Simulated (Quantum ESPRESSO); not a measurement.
**A short convergence ladder for KCl (I4mm, 2 atoms in the cell)**

```
CELL_PARAMETERS angstrom
      2.21718    -2.21718     3.13557
      2.21718     2.21718     3.13557
     -2.21718    -2.21718     3.13557
ATOMIC_POSITIONS crystal
  K  0.01595 0.99203 0.99203
  Cl 0.00000 0.50000 0.50000
```

Base method: PBE, SSSP 1.1.2 efficiency (PBE) pseudopotentials (plane waves; Quantum ESPRESSO).

Base settings: ecutwfc = 50 Ry; ecutrho = 400 Ry; occupations = smearing; smearing = fd; degauss = 0.00147 Ry; potentials = {K: K.pbe-spn-kjpaw_psl.1.0.0.UPF, Cl: cl_pbe_v1.4.uspp.F.UPF}; K_POINTS = automatic 3 3 3 0 0 0; conv_thr = 1e-10 Ry.

**The width of Fermi-Dirac smearing**

The mesh stays at the base's, so the ladder's end is converged at best in this setting alone.

| degauss | free energy less the last step's (meV/atom) | pressure (GPa) |
|---|---|---|
| 0.073499 Ry | -98.10 | 1.65 |
| 0.036749 Ry | -1.55 | 0.92 |
| 0.0147 Ry | 0.00 | 0.89 |
| 0.0073499 Ry | 0.00 | 0.89 |

Widest degauss that holds the free energy within 0.5 meV/atom of the last step, with all finer ones: 0.0147 Ry; the step before is off by 1.6 meV/atom.

Widest degauss that holds the pressure within 0.05 GPa of the last step, with all finer ones: 0.036749 Ry; the step before is off by 0.76 GPa.

On the base run: the starting cell has typed, rounded lattice constants, without a prior relaxation at this level. Its lattice was rescaled by up to half a per cent. One atom was moved a little off its site on purpose.
